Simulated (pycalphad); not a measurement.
Computed with pycalphad from the COST 507 light-alloy database (1999), at 1 atm. The database dates from 1999; later assessments differ in places, in temperatures and in the compounds included. The system is extrapolated from its subsystems; higher-order compounds may be missing. Amounts are mole fractions of atoms.

Task: Give the equilibrium state of Al-0.29Cu-0.51Cr-5.33Mg (at.%) at 850 K.

Result: FCC_A1, fraction 0.907, with 0.19 Cu, 0.12 Cr, 4.8 Mg at.%; LIQUID, fraction 0.063, with 1.9 Cu, <0.01 Cr, 15.1 Mg at.%; AL13CR2, fraction 0.030, with no Cu, 13.3 Cr, no Mg at.%.

Task: Give the equilibrium state of Al-0.29Cu-0.51Cr-5.33Mg (at.%) at 600 K.

Result: FCC_A1, fraction 0.937, with 0.07 Cu, 0.01 Cr, 4.6 Mg at.%; AL13CR2, fraction 0.038, with no Cu, 13.3 Cr, no Mg at.%; TAU, fraction 0.025, with 8.8 Cu, no Cr, 39.2 Mg at.%.

Database names, with the compositions (at.%) that they take in these runs: AL13CR2: Al 87 Cr 13; TAU: Al 52-57 Mg 39 Cu 4-9. FCC_A1 is fcc. An entry "none" or "no" means that the model of the phase leaves that element out.
